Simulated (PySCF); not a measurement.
Gas-phase reaction: 3 ZnF2 + 2 CF → 3 Zn + 2 CF4

Computed with PySCF and rigid-rotor harmonic-oscillator thermochemistry at 1 bar. † marks an energy on the PBE0/def2-TZVP geometry and frequencies; other levels use their own. MP2 and CCSD(T) freeze the core. 6-31G* has spherical d functions here. Open shells (unrestricted): CF (multiplicity 2); the rest are closed-shell singlets. Spin-orbit splitting is ignored; it lowers the true energy and changes the entropy of CF. B3LYP is the form with VWN-RPA correlation. Zn: all electrons, no relativistic terms. MP2 isn't extrapolated to the basis-set limit. CCSD(T) isn't extrapolated to the basis-set limit.

| level | ΔH°(298 K), kJ |
|---|---|
| B3LYP/6-31G* | -305 |
| BLYP/def2-TZVP† | -473 |
| CCSD(T)/def2-TZVPP† | ? |
| MP2/def2-SVP† | -521 |
| MP2/def2-TZVPP† | ? |
| PBE0/def2-QZVP† | -479 |
| r2SCAN/def2-TZVP† | ? |
| ωB97M-V/def2-TZVP† | ? |

Task: Some entries are withheld; supply them.

Result: 
- CCSD(T)/def2-TZVPP†, ΔH°(298 K), kJ: -473
- MP2/def2-TZVPP†, ΔH°(298 K), kJ: -461
- r2SCAN/def2-TZVP†, ΔH°(298 K), kJ: -471
- ωB97M-V/def2-TZVP†, ΔH°(298 K), kJ: -503
